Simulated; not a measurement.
## Short convergence ladders for SnO2 (Cmm2, 6 atoms in the cell)

```
SnO2
1.0
    4.72578     0.00000     0.00000
    0.00000     4.72578     0.00000
    0.00000     0.00000     3.18043
Sn O
2 4
Direct
  0.00000   0.00000   0.01572
  0.50000   0.50000   0.50000
  0.30700   0.30700   0.00000
  0.80700   0.19300   0.50000
  0.19300   0.80700   0.50000
  0.69300   0.69300   0.00000
```

Base method: PBE (plane waves, PAW).

Base settings: basis.ecutwfc = 420 eV; kpoints.mp_grid.grid = 5 5 8; hamiltonian.xc = pbe; hamiltonian.pseudopotentials = {kind: paw} (the program's default PAW files); scf.occupations.method = fermi_dirac; scf.occupations.width = 0.01 eV.

The count of work is k-points × plane waves × bands × iterations; it is no time. Core times come from one kind of shared machine, to one figure; runs under 30 s give none.

**The cutoff for other potential files**

Level: DFT, PBE, plane waves, norm-conserving files (source: dft).

In this ladder: hamiltonian.pseudopotentials = {kind: nc, source: dft}.

The second cell is the first with its lattice scaled by 0.98.

The mesh stays at the base's, so the ladder's end is converged at best in this setting alone.

The first pressure column holds the program's estimate of the finite-basis (Pulay) stress, which hides part of the cutoff error; the other is without it.

Only quantities that move along the ladder and can be compared are tabulated.

```csv
basis.ecutwfc,free energy less the last step's (meV/atom),energy of the compressed cell less the first (meV/atom),pressure (GPa),pressure without the Pulay estimate (GPa),largest difference of a force vector from the last step's (eV/Å),count of work / last,core time / last (rough)
560 eV,6964.79,73.19,10.39,-357.53,0.152,0.11,0.2
680 eV,1950.73,103.79,16.91,-113.17,0.112,0.14,0.3
870 eV,237.06,91.07,13.18,-8.66,0.022,0.21,0.4
1055 eV,17.87,91.76,13.10,10.38,0.005,0.28,0.3
1240 eV,1.94,91.42,13.07,13.01,0.002,0.36,0.6
1490 eV,1.31,91.36,13.06,13.00,0.002,0.46,0.5
1860 eV,0.32,91.16,13.02,12.99,0.000,0.65,0.8
2480 eV,0.00,91.13,13.01,13.01,0.000,1.0,1
```

Coarsest basis.ecutwfc that holds the pressure within 0.5 GPa of the last step, with all finer ones: 870 eV, at 0.21 of the last step's count of work and about 0.4 of the last step's time; the step before is off by 3.9 GPa.

Coarsest basis.ecutwfc that holds the free energy within 1 meV/atom of the last step, with all finer ones: 1860 eV; the step before is off by 1.3 meV/atom.

Coarsest basis.ecutwfc that holds the pressure without the Pulay estimate within 1 GPa of the last step, with all finer ones: 1240 eV, at 0.36 of the last step's count of work; the step before is off by 2.6 GPa.

The energy difference between the two cells stays within 1 meV/atom of the last step's from 870 eV on, the total only from 1860 eV on: much of the error is common to both cells and cancels.

At the lowest cutoff the pressure without the Pulay estimate lies 371 GPa under the last step's, the usual sign of Pulay stress in an incomplete plane-wave basis.

**The relaxed cell against the cutoff**

On SnO2 (P4_2/mnm, 6 atoms in the cell): atoms on their sites.

In this ladder: relax = cell and atoms.

The mesh stays at the base's, so the ladder's end is converged at best in this setting alone.

Only quantities that move along the ladder and can be compared are tabulated.

```csv
basis.ecutwfc,relaxed volume (Å³/atom),relaxation steps,core time / last (rough)
250 eV,12.490,26,1
295 eV,12.640,19,0.9
355 eV,12.567,11,0.5
420 eV,12.575,7,0.6
505 eV,12.578,7,1.0
630 eV,12.575,5,0.5
840 eV,12.575,5,1
```

Coarsest basis.ecutwfc that holds the relaxed volume within 0.013 Å³/atom of the last step, with all finer ones: 355 eV; the step before is off by 0.064 Å³/atom.

At the lowest cutoff the cell relaxes to a volume 0.7 % smaller than at the highest. The program relaxes on a stress corrected for the finite basis.

On the base run: the starting cell has typed, rounded lattice constants, without a prior relaxation at this level. Its lattice was rescaled by up to half a per cent. One atom was moved a little off its site on purpose. In the base run, forces exceed 1 eV/Å.

Left out of this page: 1 run of the series stopped by limits of time or memory.

Keys are those of the program.
